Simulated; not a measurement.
# Direct or indirect: NaF (Fm-3m)

```yaml
crystal:
  lattice:
    - [0.00000, 2.32000, 2.32000]
    - [2.32000, 0.00000, 2.32000]
    - [2.32000, 2.32000, 0.00000]
  atoms:
    - { symbol: Na, position: [0.00000, 0.00000, 0.00000] }
    - { symbol: F, position: [0.50000, 0.50000, 0.50000] }
```

Method: PBE, independent particles, without spin-orbit coupling, line width 0.15 eV (Gaussian). The band structure gives a fundamental gap of 6.29 eV. The spectrum of vertical transitions near the edge:

| E (eV) | Im ε, E ∥ xyz |
| --- | --- |
| 5.82 | 0.00 |
| 5.94 | 0.00 |
| 6.06 | 0.00 |
| 6.18 | 0.02 |
| 6.30 | 0.10 |
| 6.42 | 0.22 |
| 6.54 | 0.32 |
| 6.66 | 0.39 |
| 6.78 | 0.44 |
| 6.90 | 0.49 |
| 7.02 | 0.52 |
| 7.14 | 0.55 |
| 7.26 | 0.57 |
| 7.38 | 0.60 |
| 7.50 | 0.61 |

Q: Is the gap direct or indirect, and about where do vertical transitions set in?

A: Direct: the band path has its least direct gap at the fundamental one, 6.29 eV, and the curves rise from there. Lines are broadened by 0.15 eV, which spreads the edge.

Wall times of the underlying runs (PBE, NaF, 2 atoms, k-mesh 8×8×8, cutoff 420 eV), all on 4 threads of Arm Neoverse V1, shared host:

| run | dense mesh | wall time |
| --- | --- | --- |
| SCF and bands | – | 0.51 s |
| SCF and optical response | 10×10×10 | 2.3 s |

[Logs are printed without paths, hosts, clocks, repeated set-up lines and the standing remarks that a program may print on its own settings, such as how far it seeks lower states.]
